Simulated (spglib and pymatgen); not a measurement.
## Co₂(GeTe)₃ in R-3

Space group R-3, hexagonal axes (No. 148); a = b = 12.318 Å, c = 15.089 Å, α = β = 90.00°, γ = 120.00°

```tsv
atom	site	symmetry	x	y	z
Co	6c	3.	0.0000	0.0000	0.2447
Co	18f	1	0.1661	0.3346	0.0860
Ge	18f	1	0.0055	0.1644	0.1609
Ge	18f	1	0.0646	0.4484	0.1156
Te	18f	1	0.2789	0.2129	0.0653
Te	18f	1	0.1609	0.1792	0.3345
```

Which tensor components does the point group allow?


* **Point group**: -3
* **Centre of inversion**: yes
* **Chiral (Sohncke) group**: no
* **Spontaneous polarisation**: forbidden
* **Dielectric tensor**: 2 independent; non-zero ε11, ε22, ε33
* **Piezoelectric tensor**: all zero
* **Elastic tensor**: 7 independent; non-zero C11, C12, C13, C14, C15, C22, C23, C24, C25, C33, C44, C46, C55, C56, C66

(Cartesian frame: a along x, b in the xy plane; Voigt indices.)

Coordinates from mp-2994 of the Materials Project (computed, not measured). Analysis: spglib and pymatgen, 0.01 Å.
